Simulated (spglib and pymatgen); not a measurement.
**Rb2LiEuCl6 in Fm-3m**

Space group Fm-3m (No. 225); a = 10.5684 Å, b = 10.5684 Å, c = 10.5684 Å, α = 90.00°, β = 90.00°, γ = 90.00°

```json
[
 {"atom": "Rb", "site": "8c", "symmetry": "-43m", "x": "0.2500", "y": "0.2500", "z": "0.2500"},
 {"atom": "Li", "site": "4b", "symmetry": "m-3m", "x": "0.5000", "y": "0.5000", "z": "0.5000"},
 {"atom": "Eu", "site": "4a", "symmetry": "m-3m", "x": "0.0000", "y": "0.0000", "z": "0.0000"},
 {"atom": "Cl", "site": "24e", "symmetry": "4m.m", "x": "0.0000", "y": "0.0000", "z": "0.2563"}
]
```

### Question
Generate every atomic position in the conventional cell.

### Answer
40 atoms, in fractional coordinates:

```json
[
 {"atom": "Rb", "x": "0.2500", "y": "0.2500", "z": "0.2500"},
 {"atom": "Rb", "x": "0.2500", "y": "0.2500", "z": "0.7500"},
 {"atom": "Rb", "x": "0.2500", "y": "0.7500", "z": "0.2500"},
 {"atom": "Rb", "x": "0.2500", "y": "0.7500", "z": "0.7500"},
 {"atom": "Rb", "x": "0.7500", "y": "0.2500", "z": "0.2500"},
 {"atom": "Rb", "x": "0.7500", "y": "0.2500", "z": "0.7500"},
 {"atom": "Rb", "x": "0.7500", "y": "0.7500", "z": "0.2500"},
 {"atom": "Rb", "x": "0.7500", "y": "0.7500", "z": "0.7500"},
 {"atom": "Li", "x": "0.0000", "y": "0.0000", "z": "0.5000"},
 {"atom": "Li", "x": "0.0000", "y": "0.5000", "z": "0.0000"},
 {"atom": "Li", "x": "0.5000", "y": "0.0000", "z": "0.0000"},
 {"atom": "Li", "x": "0.5000", "y": "0.5000", "z": "0.5000"},
 {"atom": "Eu", "x": "0.0000", "y": "0.0000", "z": "0.0000"},
 {"atom": "Eu", "x": "0.0000", "y": "0.5000", "z": "0.5000"},
 {"atom": "Eu", "x": "0.5000", "y": "0.0000", "z": "0.5000"},
 {"atom": "Eu", "x": "0.5000", "y": "0.5000", "z": "0.0000"},
 {"atom": "Cl", "x": "0.0000", "y": "0.0000", "z": "0.2563"},
 {"atom": "Cl", "x": "0.0000", "y": "0.0000", "z": "0.7437"},
 {"atom": "Cl", "x": "0.0000", "y": "0.2437", "z": "0.5000"},
 {"atom": "Cl", "x": "0.0000", "y": "0.2563", "z": "0.0000"},
 {"atom": "Cl", "x": "0.0000", "y": "0.5000", "z": "0.2437"},
 {"atom": "Cl", "x": "0.0000", "y": "0.5000", "z": "0.7563"},
 {"atom": "Cl", "x": "0.0000", "y": "0.7437", "z": "0.0000"},
 {"atom": "Cl", "x": "0.0000", "y": "0.7563", "z": "0.5000"},
 {"atom": "Cl", "x": "0.2437", "y": "0.0000", "z": "0.5000"},
 {"atom": "Cl", "x": "0.2437", "y": "0.5000", "z": "0.0000"},
 {"atom": "Cl", "x": "0.2563", "y": "0.0000", "z": "0.0000"},
 {"atom": "Cl", "x": "0.2563", "y": "0.5000", "z": "0.5000"},
 {"atom": "Cl", "x": "0.5000", "y": "0.0000", "z": "0.2437"},
 {"atom": "Cl", "x": "0.5000", "y": "0.0000", "z": "0.7563"},
 {"atom": "Cl", "x": "0.5000", "y": "0.2437", "z": "0.0000"},
 {"atom": "Cl", "x": "0.5000", "y": "0.2563", "z": "0.5000"},
 {"atom": "Cl", "x": "0.5000", "y": "0.5000", "z": "0.2563"},
 {"atom": "Cl", "x": "0.5000", "y": "0.5000", "z": "0.7437"},
 {"atom": "Cl", "x": "0.5000", "y": "0.7437", "z": "0.5000"},
 {"atom": "Cl", "x": "0.5000", "y": "0.7563", "z": "0.0000"},
 {"atom": "Cl", "x": "0.7437", "y": "0.0000", "z": "0.0000"},
 {"atom": "Cl", "x": "0.7437", "y": "0.5000", "z": "0.5000"},
 {"atom": "Cl", "x": "0.7563", "y": "0.0000", "z": "0.5000"},
 {"atom": "Cl", "x": "0.7563", "y": "0.5000", "z": "0.0000"}
]
```

Coordinates from mp-1113978 of the Materials Project (computed, not measured). By spglib and pymatgen, symprec 0.01 Å.
